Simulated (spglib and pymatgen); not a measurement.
Space group P2₁/c (No. 14); a = 6.703 Å, b = 7.031 Å, c = 19.192 Å, α = γ = 90.00°, β = 109.20°

```
atom  site  symmetry       x       y       z
----  ----  --------  ------  ------  ------
Cs      4e         1  0.2942  0.2551  0.0353
Ge      4e         1  0.1987  0.7217  0.1620
Bi      4e         1  0.2391  0.3066  0.2756
S       4e         1  0.0197  0.9759  0.3614
S       4e         1  0.5917  0.2551  0.4060
S       4e         1  0.0037  0.4809  0.3484
S       4e         1  0.5903  0.1606  0.2212
```

Primitive lattice vectors (Å):
```
 6.7032   0.0000   0.0000
 0.0000   7.0311   0.0000
-6.3131   0.0000  18.1241
```

Give the reciprocal lattice vectors (with 2π) and the volume of the Brillouin zone.

rows in 1/Å:
```
0.9373  0.0000  0.3265
0.0000  0.8936  0.0000
0.0000  0.0000  0.3467
```

Zone volume 0.2904 Å⁻³.

Reduce the Γ-centred 4×3×2 Monkhorst–Pack mesh by symmetry and time reversal: how many points are left?

12 of 24.

Structure: Materials Project mp-553970, relaxed with DFT. (spglib and pymatgen; tolerance 0.01 Å.)
